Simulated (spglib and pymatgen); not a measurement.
Film: La5TlTe8, I-4 (No. 82), a = b = 9.8155 Å, c = 9.7406 Å, α = β = γ = 90.00°.

Substrate: SrTiO3, Pm-3m (No. 221), a = b = c = 3.9127 Å, α = β = γ = 90.00°; face (001).

Q: How well do low-index faces of La5TlTe8 match SrTiO3 (001)? Give a small common cell within about 3 % in length and 1 % in angle.

A: Several could match; the one computed here: lattice matching after Zur and McGill, cells up to 250 Å², about 3 % in length and 1 % in angle, strain as put on the film; geometry alone, chemistry at the interface ignored.

```tsv
film face	film meshes	substrate meshes	area (Å²)	side 1 (Å)	side 2 (Å)	angle (°)	strain 1 (%)	strain 2 (%)
(001)	2	13	199.0	14.11	14.11	90.0	+1.6	+1.6
(100)	2	13	199.0	14.11	14.11	90.0	+2.0	+2.0
(110)	none	–	–	–	–	–	–	–
(101)	none	–	–	–	–	–	–	–
```

SrTiO3: Structure: Materials Project mp-5229, relaxed with DFT.

Coordinates from mp-35907 of the Materials Project (computed, not measured). (spglib and pymatgen; tolerance 0.01 Å.)
